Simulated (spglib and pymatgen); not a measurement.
Given:

```
CELL_PARAMETERS angstrom
      6.09137     0.00000     0.00000
      0.00000     3.67317     0.00000
      0.00000     0.00000     7.05972
ATOMIC_POSITIONS crystal
  Mn 0.96863 0.25000 0.32127
  Mn 0.03137 0.75000 0.67873
  Mn 0.53137 0.75000 0.82127
  Mn 0.46863 0.25000 0.17873
  Ni 0.64252 0.75000 0.43969
  Ni 0.35748 0.25000 0.56031
  Ni 0.85748 0.25000 0.93969
  Ni 0.14252 0.75000 0.06031
  Ge 0.75866 0.75000 0.12594
  Ge 0.24134 0.25000 0.87406
  Ge 0.74134 0.25000 0.62594
  Ge 0.25866 0.75000 0.37406
```

### Question
Determine the space group and list the independent atoms.

### Answer
Orthorhombic, point group mmm, Pearson symbol oP12; the primitive cell holds 12 atoms. Sites, in one of the equivalent choices of origin:

Space group Pnma (No. 62); a = 6.091 Å, b = 3.673 Å, c = 7.060 Å, α = β = γ = 90.00°

| atom | site | symmetry | x | y | z |
|---|---|---|---|---|---|
| Mn | 4c | .m. | 0.4686 | 0.2500 | 0.1787 |
| Ni | 4c | .m. | 0.1425 | 0.7500 | 0.0603 |
| Ge | 4c | .m. | 0.2413 | 0.2500 | 0.8741 |

Coordinates from mp-20007 of the Materials Project (computed, not measured). Analysis: spglib and pymatgen, 0.01 Å.
